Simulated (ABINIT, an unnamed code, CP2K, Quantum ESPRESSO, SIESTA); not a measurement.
**CdO (Fm-3m, 2 atoms in the cell) computed with different codes at matched settings**

Self-consistent single point.

```xyz
2
Lattice="0.0000 2.3500 2.3500 2.3500 0.0000 2.3500 2.3500 2.3500 0.0000" Properties=species:S:1:pos:R:3 pbc="T T T"
Cd     0.0000     0.0000     0.0000
O      2.3500     2.3500     2.3500
```

All programs got the same cell, k-point mesh and kind of occupations (in the unnamed code's words: kpoints.mp_grid.grid = 8 8 8; scf.occupations.method = fermi_dirac; scf.occupations.width = 0.02 eV); potentials, basis and cutoffs are each program's usual ones.

```
code                                                                                                                                model  pressure (GPa)  k-points       cutoff
----------------  -----------------------------------------------------------------------------------------------------------------------  --------------  --------  -----------
unnamed                                                                                                            PBE, default PAW files            5.48        29       420 eV
CP2K                                                              PBE, GPW, DZVP-MOLOPT-SR-GTH basis, GTH-PBE potentials (GTH_POTENTIALS)            8.32       260  grid 500 Ry
ABINIT                                                                                                        PBE, PAW (JTH v2.0 PBE PAW)            5.57        29       653 eV
SIESTA            GGA PBE, numerical atomic orbitals DZP, PseudoDojo PBE standard norm-conserving potentials (rewritten from UPF to PSML)            1.47       296  grid 300 Ry
Quantum ESPRESSO                                                          PBE, PseudoDojo standard norm-conserving (PBE) pseudopotentials            5.95        29       105 Ry
```

No clean gap comes from the unnamed code, CP2K, ABINIT, SIESTA and Quantum ESPRESSO: levels at the Fermi energy touch, overlap or are partly filled at this smearing.

The spread over the programs that give each value: pressure within 6.85 GPa.

The starting cell has typed, rounded lattice constants, without a prior relaxation at this level. On the unnamed code's run: In the base run, with a pressure of about 6 GPa the cell is away from its equilibrium volume at this level. The run gives no clean gap (levels at the Fermi energy touch, overlap or are partly filled at this smearing), which alone does not show that the compound is a metal.

Question: Why do the programs differ, and what cannot be compared?

Answer: Differences of this kind can come from the potentials, where these differ, and from what each basis and cutoff leave unconverged. The valence holds different numbers of electrons (unnamed code 26, CP2K 18, ABINIT 18, SIESTA 26, Quantum ESPRESSO 26). The zero of total energies and Fermi levels follows the potentials and each program's conventions, so they are not compared here. CP2K and SIESTA use small atom-centred bases, whose incompleteness enters pressures, forces and empty levels differently from a plane-wave cutoff. The unnamed code's pressure is given at a fixed set of plane waves, as the other plane-wave codes print theirs; with its correction for the finite basis it is 6.00 GPa (the shift of 0.52 GPa shows how far the cutoff is from converged). The programs reduce the same mesh by symmetry to different extents, which changes the work and not the result. In the pressure, CP2K (by 2.75) and SIESTA (by 4.10) lie more than 1 GPa from the median of the plane-wave programs.

Left out of this page: GPAW, Elk and FLEUR (not drawn, or without a comparable value).

Keys are those of the unnamed code.
